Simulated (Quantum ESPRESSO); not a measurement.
**Input and output of a self-consistent single point for YMg6Cd (P1, 8 atoms in the cell) (Quantum ESPRESSO)**

Level of theory: PBEsol, SSSP 1.1.2 efficiency (PBE) pseudopotentials (plane waves; Quantum ESPRESSO).

Input:

```fortran
&control
 calculation = 'scf'
 prefix = 'pwscf'
 outdir = './tmp'
 pseudo_dir = './'
 verbosity = 'high'
 tprnfor = .true.
 tstress = .true.
/
&system
 ibrav = 0
 nat = 8
 ntyp = 3
 ecutwfc = 45
 ecutrho = 360
 occupations = 'smearing'
 smearing = 'gauss'
 degauss = 0.0099958
 input_dft = 'pbesol'
/
&electrons
 conv_thr = 1.0d-10
 mixing_beta = 0.5
/
ATOMIC_SPECIES
Y     88.9058  Y_pbe_v1.uspp.F.UPF
Mg    24.3050  Mg.pbe-n-kjpaw_psl.0.3.0.UPF
Cd   112.4140  Cd.pbe-dn-rrkjus_psl.0.3.1.UPF
ATOMIC_POSITIONS crystal
Y     0.50183100    0.17358000    0.16783500
Mg    0.49013000    0.67145300    0.16769200
Mg    0.50311300    0.16975100    0.66847700
Mg   -0.00362200    0.83866300    0.33242200
Mg    0.00433900    0.34192500    0.81595300
Mg    0.00400200    0.33266400    0.34225800
Mg    0.00732900    0.82148800    0.83454500
Cd    0.49288000    0.65046500    0.67080800
K_POINTS automatic
4 3 3  0 0 0
CELL_PARAMETERS angstrom
   5.13267000     0.00000000     0.00000000
   0.00000000     3.23759500     5.79236000
   0.00000000    -3.23759500     5.79236000
```

Log, with long lists cut:

```
     file Mg.pbe-n-kjpaw_psl.0.3.0.UPF: wavefunction(s)  3S renormalized
     file Cd.pbe-dn-rrkjus_psl.0.3.1.UPF: wavefunction(s)  4D renormalized
     G-vector sticks info
     --------------------
     sticks:   dense  smooth     PW     G-vecs:    dense   smooth      PW
     Sum        3481    1737    503               149789    52929    8111

     bravais-lattice index     =            0
     lattice parameter (alat)  =       9.6993  a.u.
     unit-cell volume          =    1299.1162 (a.u.)^3
     number of atoms/cell      =            8
     number of atomic types    =            3
     number of electrons       =        35.00
     number of Kohn-Sham states=           22
     kinetic-energy cutoff     =      45.0000  Ry
     charge density cutoff     =     360.0000  Ry
     scf convergence threshold =      1.0E-10
     mixing beta               =       0.5000
     number of iterations used =            8  plain     mixing
     Exchange-correlation= PBESOL
                           (   1   4  10   8   0   0   0)

     crystal axes: (cart. coord. in units of alat)
               a(1) = (   1.000000   0.000000   0.000000 )
               a(2) = (   0.000000   0.630782   1.128528 )
               a(3) = (   0.000000  -0.630782   1.128528 )

     reciprocal axes: (cart. coord. in units 2 pi/alat)
               b(1) = (  1.000000  0.000000 -0.000000 )
               b(2) = ( -0.000000  0.792667  0.443055 )
               b(3) = (  0.000000 -0.792667  0.443055 )

     ./Y_pbe_v1.uspp.F.UPF
     Pseudo is Ultrasoft + core correction, Zval = 11.0
     Using radial grid of  885 points,  6 beta functions with:
     Q(r) pseudized with  6 coefficients,  rinner =    1.200   1.200   1.200
                                                       1.200   1.200

     ./Mg.pbe-n-kjpaw_psl.0.3.0.UPF
     Pseudo is Projector augmented-wave + core cor, Zval =  2.0
     Shape of augmentation charge: PSQ
   [... lines left out ...]
         2        Mg     tau(   2) = (  0.4901300  0.6714530  0.1676920  )
         3        Mg     tau(   3) = (  0.5031130  0.1697510  0.6684770  )
         4        Mg     tau(   4) = ( -0.0036220  0.8386630  0.3324220  )
         5        Mg     tau(   5) = (  0.0043390  0.3419250  0.8159530  )
         6        Mg     tau(   6) = (  0.0040020  0.3326640  0.3422580  )
         7        Mg     tau(   7) = (  0.0073290  0.8214880  0.8345450  )
         8        Cd     tau(   8) = (  0.4928800  0.6504650  0.6708080  )

     number of k points=    19  Gaussian smearing, width (Ry)=  0.0100
                       cart. coord. in units 2pi/alat
        k(    1) = (   0.0000000   0.0000000   0.0000000), wk =   0.0555556
        k(    2) = (   0.0000000  -0.2642224   0.1476851), wk =   0.1111111
        k(    3) = (   0.0000000   0.0000000   0.2953701), wk =   0.1111111
   [... 16 lines left out ...]

     Dense  grid:   149789 G-vectors     FFT dimensions: (  60,  75,  75)

     Smooth grid:    52929 G-vectors     FFT dimensions: (  45,  54,  54)

     Initial potential from superposition of free atoms

     starting charge      34.9851, renormalised to      35.0000

     negative rho (up, down):  4.325E-02 0.000E+00
     Self-consistent Calculation

     iteration #  1     ecut=    45.00 Ry     beta= 0.50
     Davidson diagonalization with overlap

---- Real-time Memory Report at c_bands before calling an iterative solver
           514 MiB given to the printing process from OS
           123 MiB allocation reported by mallinfo(arena+hblkhd)
------------------
     ethr =  1.00E-02,  avg # of iterations =  2.0

     Threshold (ethr) on eigenvalues was too large:
     Diagonalizing with lowered threshold

     Davidson diagonalization with overlap

---- Real-time Memory Report at c_bands before calling an iterative solver
           576 MiB given to the printing process from OS
           168 MiB allocation reported by mallinfo(arena+hblkhd)
------------------
     ethr =  8.37E-04,  avg # of iterations =  1.2

     negative rho (up, down):  4.241E-02 0.000E+00

     total energy              =    -405.59061752 Ry
     estimated scf accuracy    <       0.28657906 Ry

     iteration #  2     ecut=    45.00 Ry     beta= 0.50
     Davidson diagonalization with overlap

   [... lines left out ...]

     iteration # 13     ecut=    45.00 Ry     beta= 0.50
     Davidson diagonalization with overlap

---- Real-time Memory Report at c_bands before calling an iterative solver
           601 MiB given to the printing process from OS
           191 MiB allocation reported by mallinfo(arena+hblkhd)
------------------
     c_bands:  3 eigenvalues not converged
     c_bands:  2 eigenvalues not converged
     c_bands:  1 eigenvalues not converged
     ethr =  2.96E-12,  avg # of iterations = 18.6

     negative rho (up, down):  4.309E-02 0.000E+00

     total energy              =    -405.70927454 Ry
     estimated scf accuracy    <          4.1E-10 Ry

     iteration # 14     ecut=    45.00 Ry     beta= 0.50
     Davidson diagonalization with overlap

---- Real-time Memory Report at c_bands before calling an iterative solver
           601 MiB given to the printing process from OS
           191 MiB allocation reported by mallinfo(arena+hblkhd)
------------------
     ethr =  1.16E-12,  avg # of iterations =  3.2

     negative rho (up, down):  4.309E-02 0.000E+00
     End of self-consistent calculation

          k = 0.0000 0.0000 0.0000 (  6623 PWs)   bands (ev):

   -37.3566 -17.4699 -17.3757 -17.3726  -3.1850  -3.1367  -3.1147  -3.1038
    -3.1016  -1.5060   2.2236   2.9692   3.0827   3.1538   3.6291   3.6557
     4.1314   4.8385   5.9154   6.2362   7.3028   7.3915

     occupation numbers
     1.0000   1.0000   1.0000   1.0000   1.0000   1.0000   1.0000   1.0000
     1.0000   1.0000   1.0000   1.0000   1.0000   1.0000   1.0000   1.0000
     1.0000   1.0000   0.0000   0.0000   0.0000   0.0000

          k = 0.0000-0.2642 0.1477 (  6634 PWs)   bands (ev):

   -37.3566 -17.4700 -17.3765 -17.3748  -3.1729  -3.1163  -3.1094  -3.1005
    -3.0921  -0.9676   0.7008   2.1296   2.1875   4.2609   4.2857   4.5795
     5.4579   5.6508   5.8256   5.9184   6.4072   7.0514

     occupation numbers
     1.0000   1.0000   1.0000   1.0000   1.0000   1.0000   1.0000   1.0000
     1.0000   1.0000   1.0000   1.0000   1.0000   1.0000   1.0000   1.0000
     0.1683   0.0015   0.0000   0.0000   0.0000   0.0000

   [... 17 blocks of this kind left out ...]

     the Fermi energy is     5.3655 ev

!    total energy              =    -405.70927454 Ry
     estimated scf accuracy    <          4.4E-12 Ry
     smearing contrib. (-TS)   =      -0.00283314 Ry
     internal energy E=F+TS    =    -405.70644140 Ry

     The total energy is F=E-TS. E is the sum of the following terms:
     one-electron contribution =    -111.29683171 Ry
     hartree contribution      =      72.23571884 Ry
     xc contribution           =     -73.66306329 Ry
     ewald contribution        =    -110.31670423 Ry
     one-center paw contrib.   =    -182.66556100 Ry
      -> PAW hartree energy AE =       4.76846816 Ry
      -> PAW hartree energy PS =      -4.75697473 Ry
      -> PAW xc energy AE      =    -190.45792700 Ry
      -> PAW xc energy PS      =       7.78087256 Ry
      -> total E_H with PAW    =      72.24721227 Ry
      -> total E_XC with PAW   =    -256.34011773 Ry

     convergence has been achieved in  14 iterations

     negative rho (up, down):  4.309E-02 0.000E+00

     Forces acting on atoms (cartesian axes, Ry/au):

     atom    1 type  1   force =    -0.00256359   -0.00187799    0.00296932
     atom    2 type  2   force =     0.00744627   -0.00553246    0.00290571
     atom    3 type  2   force =     0.00121821    0.00228852   -0.00055596
     atom    4 type  2   force =     0.00073571   -0.00228916   -0.00282877
     atom    5 type  2   force =    -0.00287873   -0.00703031    0.00400554
     atom    6 type  2   force =    -0.00319971    0.00282416   -0.00298666
     atom    7 type  2   force =    -0.00521785    0.00182593   -0.00243283
     atom    8 type  3   force =     0.00445969    0.00979131   -0.00107635

     Total force =     0.019711     Total SCF correction =     0.000006

     negative rho (up, down):  4.309E-02 0.000E+00
          total   stress  (Ry/bohr**3)                   (kbar)     P=      -15.51
  -0.00011230  -0.00000739  -0.00000001          -16.52       -1.09       -0.00
  -0.00000739  -0.00010833  -0.00000008           -1.09      -15.94       -0.01
  -0.00000001  -0.00000008  -0.00009575           -0.00       -0.01      -14.08

   JOB DONE.
```

The run converged in 14 iterations.

The starting cell comes from a database of computed structures (which also holds hypothetical and non-ambient phases and stackings), without a prior relaxation at this level. Its atoms were displaced at random from the sites of space group no. 38.

Cost on one core of a shared machine: roughly 3 min.
